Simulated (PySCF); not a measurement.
Mg(SeH)(OSiH3) (H4MgOSeSi), SMILES [SiH3][O][Mg][SeH].

Geometry optimised at B3LYP-D3(BJ)/def2-SVP. The structure was generated by enumeration; whether it is a known compound was not checked. The values are those of a single conformer.

The numbers are results of TDDFT-PBE/def2-SVPD (PySCF), not measurements.

Vertical excitations. The molecule is in vacuum.

Computed UV-visible absorptions:
```
state  energy (eV)  λ (nm)      f                                                                main pairs
-----  -----------  ------  -----  ------------------------------------------------------------------------
S1            3.73     332  0.033                                                           HOMO→LUMO 100 %
S2            4.46     278  0.009                                                         HOMO−2→LUMO 100 %
S3            4.46     278  0.013                                                         HOMO−1→LUMO 100 %
S4            4.81     258  0.000                                                          HOMO→LUMO+1 98 %
S5            5.17     240  0.037                                        HOMO−3→LUMO 54 %, HOMO→LUMO+2 46 %
S6            5.33     233  0.016                                                          HOMO→LUMO+3 97 %
S7            5.56     223  0.000                                                       HOMO−1→LUMO+1 100 %
S8            5.62     221  0.000                                                        HOMO−2→LUMO+1 88 %
S9            5.75     216  0.377  HOMO→LUMO+2 42 %, HOMO−3→LUMO 36 %, HOMO−3→LUMO+1 7 %, HOMO−2→LUMO+1 7 %
S10           5.99     207  0.000                                                        HOMO−2→LUMO+2 99 %
T1            3.49     355      0                                                            HOMO→LUMO 99 %
T2            4.33     287      0                                                         HOMO−1→LUMO 100 %
T3            4.33     287      0                                                         HOMO−2→LUMO 100 %
T4            4.61     269      0                                                          HOMO−3→LUMO 90 %
```
Triplets are in the Tamm–Dancoff approximation, which puts them higher than full response would, so one can lie above its singlet here.
